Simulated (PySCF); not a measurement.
Gas-phase reaction: 2 GeH₃ + SiH₂ + SiH₄ = 2 H₃SiGeH₃

Method: PySCF energies (xtb for GFN2) plus ideal-gas RRHO corrections (1 bar). † marks an energy on the PBE0/def2-TZVP geometry and frequencies; other levels use their own. MP2 freezes the core. 6-31G* has spherical d functions here. Open shells (unrestricted): GeH₃ (multiplicity 2); the rest are closed-shell singlets. GFN2 has no spin-polarisation term. B3LYP is the form with VWN-RPA correlation. Ge: all electrons, no relativistic terms. GeH₃: computed as isolated molecules; such fragments, hydroxides, amides, oligomers or adducts are transient or little studied in the gas. MP2 isn't extrapolated to the basis-set limit; its ΔH°(298 K) is -501.9 kJ in def2-SVP and -532.1 kJ in def2-TZVPP. The harmonic model lacks anharmonicity and excited electronic states, which grow with temperature; levels with a mode under 35 cm⁻¹ are left out. Internal rotation in H₃SiGeH₃ is treated as a harmonic vibration of one conformer, which makes the entropy rough.

```tsv
level	ΔE electronic, kJ	ΔH°(298 K), kJ	ΔS°(298 K), J/K	ΔG°(2000 K), kJ
B3LYP/6-31G*	-512	-488	-286	39
GFN2-xTB	-529	-499	-264	-13
MP2/def2-SVP†	-524	-502	-286	25
PBE/def2-TZVP†	-542	-520	-286	8
LDA/def2-TZVP†	-622	-599	-286	-72
ωB97X-V/def2-TZVP†	-564	-541	-286	-14
```
ΔH° is lowest at LDA/def2-TZVP† and highest at B3LYP/6-31G*. No reference value is set beside these.
